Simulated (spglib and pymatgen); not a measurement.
```
CELL_PARAMETERS angstrom
      6.12653     0.00000     0.00000
      0.00000     6.12653     0.00000
      0.00000     0.00000     3.19233
ATOMIC_POSITIONS crystal
  Ta 0.50000 0.50000 0.00000
  Ta 0.00000 0.00000 0.00000
  B  0.10930 0.60930 0.00000
  B  0.89070 0.39070 0.00000
  B  0.39070 0.10930 0.00000
  B  0.60930 0.89070 0.00000
  Mo 0.67383 0.17383 0.50000
  Mo 0.32617 0.82617 0.50000
  Mo 0.82617 0.67383 0.50000
  Mo 0.17383 0.32617 0.50000
```

Problem. Give the reciprocal lattice vectors (with 2π) and the volume of the Brillouin zone.

Solution. rows in 1/Å:
```
1.0256  0.0000  0.0000
0.0000  1.0256  0.0000
0.0000  0.0000  1.9682
```

Zone volume 2.070 Å⁻³.

Problem. Reduce the Γ-centred 6×6×10 Monkhorst–Pack mesh by symmetry and time reversal: how many points are left?

Solution. 60 of 360.

Coordinates from mp-1079659 of the Materials Project (computed, not measured). (spglib and pymatgen; tolerance 0.01 Å.)
